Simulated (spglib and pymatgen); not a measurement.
This cell was written in a non-standard basis with a shifted origin.

```cif
data_O13Pb4Sb2Sn2
_chemical_formula_sum 'O13 Pb4 Sb2 Sn2'
_space_group_name_H-M_alt 'P 1'
_space_group_IT_number 1
_cell_length_a 7.58844
_cell_length_b 7.58843
_cell_length_c 13.12147
_cell_angle_alpha 73.315
_cell_angle_beta 150.000
_cell_angle_gamma 89.942
loop_
_space_group_symop_operation_xyz
  'x, y, z'
loop_
_atom_site_label
_atom_site_type_symbol
_atom_site_fract_x
_atom_site_fract_y
_atom_site_fract_z
_atom_site_occupancy
O1 O 0.42144 0.94100 0.45463 1
O2 O 0.23304 0.53520 0.86043 1
O3 O 0.80784 0.94100 0.84103 1
O4 O 0.16874 0.19640 0.95053 1
O5 O 0.96664 0.18430 0.35073 1
O6 O 0.27024 0.48790 0.35073 1
O7 O 0.82934 0.54700 0.85073 1
O8 O 0.98834 0.78660 0.36033 1
O9 O 0.56664 0.78430 0.35073 1
O10 O 0.22514 0.94280 0.85073 1
O11 O 0.61944 0.53520 0.24683 1
O12 O 0.55934 0.19640 0.34113 1
O13 O 0.37894 0.78660 0.75093 1
Pb1 Pb 0.89624 0.86660 0.09983 1
Pb2 Pb 0.39854 0.36440 0.60253 1
Pb3 Pb 0.89494 0.36440 0.09893 1
Pb4 Pb 0.89984 0.36480 0.60163 1
Sb1 Sb 0.39634 0.36520 0.10033 1
Sb2 Sb 0.39794 0.86440 0.60113 1
Sn1 Sn 0.89724 0.86450 0.60113 1
Sn2 Sn 0.39644 0.86450 0.10033 1
```

Problem. Reduce this cell to its standard setting and name the space group.

Solution. Orthorhombic, point group mm2, Pearson symbol oI42; the primitive cell holds 21 atoms. Sites, in one of the equivalent choices of origin:

Space group Imm2 (No. 44); a = 7.569 Å, b = 7.600 Å, c = 10.737 Å, α = β = γ = 90.00°

```
atom  site  symmetry       x       y       z
----  ----  --------  ------  ------  ------
Sn      4c       .m.  0.2504  0.0000  0.2498
Sb      4d       m..  0.0000  0.2504  0.5001
Pb      4c       .m.  0.2482  0.5000  0.2497
Pb      4d       m..  0.0000  0.2509  0.0010
O       2a       mm2  0.0000  0.0000  0.1696
O       2a       mm2  0.0000  0.0000  0.5696
O       8e         1  0.1953  0.2049  0.3768
O       2b       mm2  0.5000  0.0000  0.3281
O       2b       mm2  0.0000  0.5000  0.4323
O       8e         1  0.3068  0.2029  0.1234
O       2a       mm2  0.0000  0.0000  0.8732
```

Coordinates from mp-1219056 of the Materials Project (computed, not measured). By spglib and pymatgen, symprec 0.01 Å.
